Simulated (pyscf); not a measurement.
# Multi-bond step: H₃Sn–O–SnH₃ + H₂O + H₂O -> HO–SnH₃ + HO–SnH₃ + H₂O

Gas phase, singlet surface, charge 0. Bonds broken: Sn1–O2, H10–O11, H13–O14. Bonds formed: Sn1–O11, O2–H13, H10–O14. PySCF, gas phase, ωB97X-D3(BJ)/def2-SVP geometries.

Transition state (Å):

```xyz
15

Sn    -2.0442     0.3942     0.4338
O     -0.1566     0.3795    -0.5060
Sn     0.2368    -1.0821    -1.8166
H     -2.3134    -0.9985    -0.6231
H     -2.4077    -0.3208     1.9593
H     -3.0747     1.6021    -0.1916
H      1.8462    -0.7339    -2.2722
H     -0.8372    -0.9221    -3.1259
H      0.1164    -2.5708    -1.0019
H      0.2382     2.0836     1.1645
O     -0.9324     1.8905     1.6041
H     -0.9328     1.6604     2.5404
H      0.6244     1.1589    -0.1098
O      1.1945     2.0448     0.5283
H      1.1996     2.8506    -0.0029
```

One imaginary mode, 1025i cm⁻¹; descent along it reached the two sides named, in the forms told below.

```tsv
bond	change	reactant side (Å)	saddle	product side
Sn1–O2	breaks	2.014	2.109	2.438
H10–O11	breaks	0.990	1.265	1.666
H13–O14	breaks	0.993	1.232	1.926
Sn1–O11	forms	2.572	2.201	2.040
O2–H13	forms	1.661	1.172	0.974
H10–O14	forms	1.713	1.149	0.992
```

Electronic energies relative to the separated reactants (eV):

```csv
level,barrier,reaction energy,reverse barrier
ωB97X-D3(BJ)/def2-TZVP,-0.30,+0.15,-0.45
PBE/def2-TZVP,-0.40,+0.03,-0.42
r²SCAN/def2-TZVP,-0.46,+0.08,-0.53
B3LYP-D3(BJ)/def2-TZVP,-0.31,+0.09,-0.40
PBE0-D3(BJ)/def2-TZVP,-0.40,+0.09,-0.49
M06-2X/def2-TZVP,-0.47,+0.10,-0.57
ωB97M-D3(BJ)/def2-TZVP,-0.22,+0.06,-0.29
HF/def2-TZVP,0.73,+0.07,0.66
```

With ωB97M-D3(BJ)/def2-TZVP energies and thermal terms (ideal gas, 1 atm, RRHO with modes under 100 cm⁻¹ raised to 100, one conformer, R ln 2 for chiral ones without a mode under 150 cm⁻¹), in eV:

```json
[
 {"T (K)": "298", "ΔH‡": "-0.26", "ΔG‡": "0.71", "ΔH": "+0.05", "ΔG": "-0.02"},
 {"T (K)": "600", "ΔH‡": "-0.25", "ΔG‡": "1.70", "ΔH": "+0.05", "ΔG": "-0.08"},
 {"T (K)": "900", "ΔH‡": "-0.18", "ΔG‡": "2.66", "ΔH": "+0.05", "ΔG": "-0.14"},
 {"T (K)": "1200", "ΔH‡": "-0.09", "ΔG‡": "3.59", "ΔH": "+0.05", "ΔG": "-0.20"}
]
```

On the reactant side the descent ends in a bound adduct, 0.86 eV under the separated species and 0.56 eV under the saddle at ωB97X-D3(BJ)/def2-TZVP. On the product side the descent ends in an adduct with a O–Sn contact (not fully relaxed), 1.01 eV under the separated species and 0.56 eV under the saddle at ωB97X-D3(BJ)/def2-TZVP. At ωB97X-D3(BJ)/def2-TZVP, PBE, r²SCAN, B3LYP-D3(BJ), PBE0-D3(BJ), M06-2X, ωB97M-D3(BJ) the saddle lies under the separated reactants, which points to a path from their complex (located at ωB97X-D3(BJ) alone). At ωB97X-D3(BJ)/def2-TZVP, PBE, r²SCAN, B3LYP-D3(BJ), PBE0-D3(BJ), M06-2X, ωB97M-D3(BJ) the saddle lies under the separated products, which points to a path from their complex (located at ωB97X-D3(BJ) alone), and parting the products costs more than the saddle. What is counted as broken (O–Sn) persists as a longer contact in the product adduct; parting that adduct is a step of its own. H₃Sn–O–SnH₃ lies 0.39 eV over its isomer HO–SnH₂–SnH₃ (electronic energy, ωB97M-D3(BJ)/def2-TZVP). This is the saddle that the search found; another between the same sides may lie lower. Elements past Kr carry the def2 core potentials, without spin-orbit coupling.
